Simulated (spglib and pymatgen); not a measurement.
Space group C2/c (No. 15); a = 14.565 Å, b = 8.419 Å, c = 5.126 Å, α = γ = 90.00°, β = 96.68°

```
atom  site  symmetry       x       y       z
----  ----  --------  ------  ------  ------
Na      4e         2  0.0000  0.1461  0.7500
Li      4e         2  0.0000  0.4902  0.2500
Si      8f         1  0.1867  0.4028  0.0536
H       8f         1  0.1518  0.1005  0.4751
H       8f         1  0.0832  0.1953  0.2701
O       8f         1  0.0772  0.3708  0.0116
O       8f         1  0.2792  0.0454  0.6376
O       4c        -1  0.2500  0.2500  0.0000
O       8f         1  0.0866  0.1088  0.4009
```

Task: Which reflections appear in the electron diffraction pattern down [101]?

Result: one of each Friedel pair, out to 0.71 1/Å (kinematic intensities, thin crystal, no double diffraction; above 0.5 % of the strongest):

```tsv
hkl	g (1/Å)	d (Å)	I (%)
1 1 -1	0.233	4.291	40
1 -1 -1	0.233	4.291	40
020	0.238	4.210	55
2 0 -2	0.401	2.494	73
1 3 -1	0.409	2.446	1.3
1 -3 -1	0.409	2.446	1.3
040	0.475	2.105	100
3 1 -3	0.613	1.631	1.9
3 -1 -3	0.613	1.631	1.9
1 5 -1	0.627	1.595	5.6
1 -5 -1	0.627	1.595	5.6
3 3 -3	0.699	1.430	20
3 -3 -3	0.699	1.430	20
060	0.713	1.403	21
```

Structure: Materials Project mp-1192726, relaxed with DFT. By spglib and pymatgen, symprec 0.01 Å.
